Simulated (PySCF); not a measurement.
Gas-phase reaction: (CH3)2S → H2S + C2H4

Energies from PySCF, thermal terms from the rigid-rotor harmonic-oscillator model, ideal gas at 1 bar. † marks an energy on the PBE0/def2-TZVP geometry and frequencies. MP2 freezes the core. All species are closed-shell singlets. MP2 isn't extrapolated to the basis-set limit; its ΔH°(298 K) is 68.5 kJ in def2-SVP and 79.5 kJ in def2-TZVPP. The harmonic model lacks anharmonicity and excited electronic states, which grow with temperature; levels with a mode under 35 cm⁻¹ are left out. Internal rotation in (CH3)2S is treated as a harmonic vibration of one conformer, which makes the entropy rough.

ΔH° and ΔS° at 298 K: HF/def2-TZVP† 46 kJ, 142 J/K; M06-2X/def2-TZVP† 81 kJ, 142 J/K; MP2/def2-SVP† 69 kJ, 142 J/K.

### Question
With the heat capacities included, give log10 K (1 bar) at 500, 600, 1600, 1800, 2000 K from HF/def2-TZVP†, M06-2X/def2-TZVP†, MP2/def2-SVP†.

### Answer
| T (K) | HF/def2-TZVP† | M06-2X/def2-TZVP† | MP2/def2-SVP† |
|---|---|---|---|
| 500 | 2.6 | -1.1 | 0.2 |
| 600 | 3.4 | 0.3 | 1.4 |
| 1600 | 5.7 | 4.6 | 5.0 |
| 1800 | 5.8 | 4.8 | 5.2 |
| 2000 | 5.9 | 5.0 | 5.3 |
